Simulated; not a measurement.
# A hypothetical structure for Zn5Co, part 2 of 2

Starting from a made-up structure for Zn5Co, the aim is the relaxed cell, its shortest contacts and, where a second run follows, its electronic structure.

DFT, PBEsol, plane-wave PAW, files of the set soft_1, scalar-relativistic, ferromagnetic start, cell and ions relaxed at zero pressure; PAW set soft_1 (the session's first sound run).

So far: Set-up; Relaxing cell and atoms. The relaxed cell has a = 4.558, c = 12.753 Å (conventional setting).

### 3. Electronic structure of the relaxed cell

With the geometry fixed, one more self-consistent run, with a narrower smearing and the mesh shown in its input, gives the bands, and its pressure, and its forces where symmetry allows any, show how far the geometry depends on these settings.

This step: DFT, PBEsol, plane-wave PAW, files of the set soft_1, scalar-relativistic, no spin, bands and density of states at the relaxed cell; PAW set soft_1.

input.yaml

```yaml
crystal:
  lattice:
    - [2.2791550257, 1.3158707674, 4.2510733951]
    - [-2.2791550257, 1.3158707674, 4.2510733951]
    - [0.0, -2.6317415353, 4.2510733949]
  atoms:
    - { symbol: Zn, position: [0.8391789419, 0.8391789419, 0.8391789419] }
    - { symbol: Zn, position: [0.0, 0.6542434304, 0.3457565696] }
    - { symbol: Zn, position: [0.6542434304, 0.3457565696, 0.0] }
    - { symbol: Zn, position: [0.1608210581, 0.1608210581, 0.1608210581] }
    - { symbol: Zn, position: [0.3457565696, 0.0, 0.6542434304] }
    - { symbol: Co, position: [0.5, 0.5, 0.5] }
kpoints:
  mp_grid: { grid: [8, 8, 8] }
  band_path:
    path:
      - [[0.0, 0.0, 0.0], [0.5, 0.0, 0.0], [0.5, 0.23054271, -0.23054271]]
      - [[0.76945729, 0.5, 0.23054271], [0.5, 0.5, 0.5], [0.0, 0.0, 0.0], [0.36527136, 0.0, -0.36527136]]
      - [[0.63472864, 0.36527136, 0.0], [0.5, 0.5, 0.0], [0.63472864, 0.63472864, 0.23054271], [0.5, 0.5, 0.5]]
      - [[0.5, 0.0, 0.0], [0.76945729, 0.36527136, 0.36527136]]
    npoints: 8
scf:
  occupations: { method: fermi_dirac, width: 0.03 }
  n_extra_bands: 10
hamiltonian:
  xc: pbesol
  pseudopotentials: { kind: paw, paw: { folder: soft_1 }, xc_functional: pbe }
output:
  forces: true
  stress: true
  write_bands: true
  dos: { projected: true }
  write_density: true
  write_potential: true
  elf: true
  volumetric_format: npy
```

The run is started by

```console
dft run input.yaml --threads 4 --pin off --max-ram 10240MiB --backend cpu --events-out ev --progress --plain --runs-dir out
```

Numbers of over 12 decimals in the logs are rounded to 6 here.

Output:

```text
[...]
Crystal: 6 atoms, lattice volume = 76.496 Å³
Basis set: ecut = 420 eV, 1521 PW (Γ), exchange–correlation on 72×72×72 points (8 copies of the dense FFT grid, shifted against one another)
Bands: 49, of which v1, the nominal top of the filled ones, is band 39 counted from 1 (38 counted from 0)
Symmetry: 6 space group operations
[...]
k-points: 65 of 512 (time reversal used)
[...]
SCF iter   1: F=—  HF=-21500.334373 eV  |F-HF|=—  |Δ(HF+E_count)|=         —  Δρ=1.62e-1  dr2=2.19e1  ethr=3.10e-3  ⟨swp⟩=7.0  Hψ=14673  notcnv=0  defer=15
[...]
SCF iter  11: F=-21497.845619 eV  HF=-21497.845619 eV  |F-HF|=9.71e-8  |Δ(HF+E_count)|=   2.45e-7  Δρ=8.73e-6  dr2=6.06e-8  ethr=1.30e-10  ⟨swp⟩=16.6  Hψ=27621  notcnv=0
SCF 1 converged in 11 iterations: F = -21497.845619 eV  dr2 = 6.06e-8
[...]
NSCF: frozen V_eff on 76 k-points
SCF converged after 11 iterations
Free energy (F): -21497.845619 eV
[...]
Internal energy: -21497.838117 eV  (E = F + TS)
E sigma→0 (E₀):  -21497.841868 eV
Entropy (-TS):   -0.007502 eV (-1.250 meV/atom)
Fermi energy:    13.505469 eV
[...]
--- Forces (eV/Å), atoms counted from 1 ---
  atom   1  Zn    -0.00000000    -0.00000000     0.00379379
  atom   2  Zn    -0.00377193     0.00653318     0.00000000
  atom   3  Zn     0.00754387     0.00000000     0.00000000
  atom   4  Zn    -0.00000000     0.00000000    -0.00379379
  atom   5  Zn    -0.00377193    -0.00653318    -0.00000000
  atom   6  Co     0.00000000    -0.00000000    -0.00000000
  max |Σ_I F_I| component: 8.33e-17 eV/Å
--- Stress (GPa, compression-positive) ---
       -0.106498       0.000000       0.000000
        0.000000      -0.106498      -0.000000
        0.000000      -0.000000      -0.063090
  P = ⅓ Tr σ = -0.0920 GPa (-0.920 kbar)
--- Band table (eV; the first three rows and the last of 65) ---
  k-point 0: bands = [... 35 lower, 12.2432, 13.8402, 14.4214, 14.6506, 14.6506, 15.0666, 15.7291, 15.7291, ... 6 higher]
  k-point 1: bands = [... 35 lower, 12.2356, 13.1336, 13.6129, 14.3534, 14.7959, 15.3763, 16.1760, 16.3636, ... 6 higher]
  k-point 2: bands = [... 35 lower, 12.1142, 12.7667, 13.1410, 13.7987, 14.4862, 15.5976, 15.6673, 16.1995, ... 6 higher]
  k-point 64: bands = [... 35 lower, 12.4742, 13.4955, 14.1606, 14.1606, 14.9126, 15.0168, 15.0168, 19.4941, ... 6 higher]
```

Elapsed: 31 s, on 4 threads of Arm Neoverse N1, shared host; peak memory 0.58 GiB; 2 min of CPU time.

This step gave:

| Property | Result |
| --- | --- |
| free energy | -21497.8456 eV |
| energy at zero smearing | -21497.8419 eV |
| smearing term TS | 0.007502 eV |
| Fermi energy | 13.51 eV |
| pressure | -0.09203 GPa |

bands.tsv at the labelled points (eV, zero at the Fermi level; the bands that come nearest the Fermi level along the path):

```
point  band 36  band 37  band 38  band 39  band 40  band 41  band 42  band 43
    Γ    -1.26     0.33     0.92     1.15     1.15     1.56     2.22     2.22
    L    -1.21    -1.12    -0.84    -0.83     0.66     1.72     2.48     4.46
   B1    -1.17    -0.83    -0.69     0.53     0.90     3.13     3.41     5.69
    B    -1.17    -0.83    -0.69     0.53     0.90     3.13     3.41     5.69
    Z    -1.03    -0.01     0.66     0.66     1.41     1.51     1.51     5.99
    Γ    -1.26     0.33     0.92     1.15     1.15     1.56     2.22     2.22
    X    -1.04    -0.80    -0.77    -0.20     2.22     2.84     3.73     5.31
    Q    -1.04    -0.80    -0.77    -0.20     2.22     2.84     3.73     5.31
    F    -1.03    -0.87    -0.81    -0.20     0.34     5.07     5.35     7.35
   P1    -1.03    -0.83    -0.75    -0.02     0.71     3.84     4.13     5.45
    Z    -1.03    -0.01     0.66     0.66     1.41     1.51     1.51     5.99
    L    -1.21    -1.12    -0.84    -0.83     0.66     1.72     2.48     4.46
    P    -1.03    -0.83    -0.75    -0.02     0.71     3.84     4.13     5.45
```

Counts of states for the cell as run, both spins, by energy window (eV from the Fermi level):

```
from  to  total
  -8  -7  29.90
  -7  -6  11.00
  -6  -5   1.36
  -5  -4   1.30
  -4  -3   1.64
  -3  -2   2.21
  -2  -1   4.92
  -1   0   4.97
   0   1   1.88
   1   2   1.19
   2   3   1.92
   3   4   2.12
   4   5   2.22
```

A further 19.7 states lie below the table's range.

ELF in the ac plane of the cell as run, not the conventional one, at fractional y = 0.000, with atoms of Zn within 0.2 Å of it. It is the smooth field of the valence electrons, not physical close to the nuclei.

Ten even steps from '0' (0.00) to '9' (0.37), each cell a mean:
```
97666787544579
86445687543457
75322468642245
65300036753234
66410014665444
68641002576555
78864213566667
66676544566677
54456765677676
54234676777677
64213566667777
85423467667778
98544457777789
99865567656789
```
Columns run along a (5.0 Å), rows up along c (5.0 Å). Atoms in or near the plane, at fractional coordinates: Zn at (0.35, 0.65).

Valence density in the ac plane of the cell as run, not the conventional one, at fractional y = 0.000, with atoms of Zn within 0.2 Å of it. It is the smooth field of the valence electrons, not physical close to the nuclei.

Ten steps, logarithmic in the rise over the least value, from '_' (0 e/Å³) to '@' (31 e/Å³), each cell a mean:
```
________________......______
____......______..::::::..__
__..::====::..____::----::__
____::**%%**--____..::--::..
____..++@@@@**::____..::::..
______::**%%##--..______....
________::====--..__________
__________......____________
__......____________________
..::::::..__________________
__..----::..________________
__..::--::..________________
____....::..________________
____________________________
```
Columns run along a (5.0 Å), rows up along c (5.0 Å). Atoms in or near the plane, at fractional coordinates: Zn at (0.35, 0.65).

Electrostatic potential energy in the ac plane of the cell as run, not the conventional one, at fractional y = 0.000, with atoms of Zn within 0.2 Å of it. With pseudopotentials it is smooth inside the atoms' cores, unlike the true potential.

Ten even steps from '0' (-48 eV) to '9' (15 eV), each cell a mean:
```
99999999877899
99778999854689
98533689963369
99510159985347
99720016998657
99961004899988
99996324899999
99999867899999
97789999999999
86457999999999
97435899999999
98644799999999
99876799999999
99998999999999
```
Columns run along a (5.0 Å; values clipped at the 3rd and 97th percentile), rows up along c (5.0 Å). Atoms in or near the plane, at fractional coordinates: Zn at (0.35, 0.65).

### 4. Outcome

| Item | Value |
| --- | --- |
| space group, relaxed | R32 |
| conventional cell | a = 4.558, b = 4.558, c = 12.753 Å; α = 90.0°, β = 90.0°, γ = 120.0° |
| volume per atom | 12.75 Å³ (guess 15.47) |
| total moment | 0.00 μB in the cell of 6 atoms |

Zn5Co relaxes to R32 with a = 4.558, b = 4.558 and c = 12.753 Å. The guessed volume was 21 % too large. The space group R32 was held in the relaxation, so the end point is a stationary structure within it and may be a saddle against distortions or other arrangements. The moments died out from this one start and weren't seeded again at the relaxed cell. Bands cross the Fermi level, so it is a metal or semimetal at this level. The electron count is odd, which forces that without spin polarisation or a larger cell. On the 8×8×8 mesh with the narrower smearing (relaxed on 7×7×7) the largest force component is 0.008 eV/Å and the largest stress component is 0.106 GPa, against the relaxation's thresholds of 0.015 eV/Å and 0.05 GPa. The cutoff wasn't tested. A vector of the cell changed its length by 8 %, more than the volume shows. No dispersion term is used, so weakly bound directions may come out too long. Nothing here tests whether the compound is stable against decomposition.

[Logs are printed without paths, hosts, clocks, repeated set-up lines and the standing remarks that a program may print on its own settings, such as how far it seeks lower states.]

[Hosts, paths, dates, database ids (printed as entryN), source tags and the programs' standing remarks are cut or masked in the printed files.]
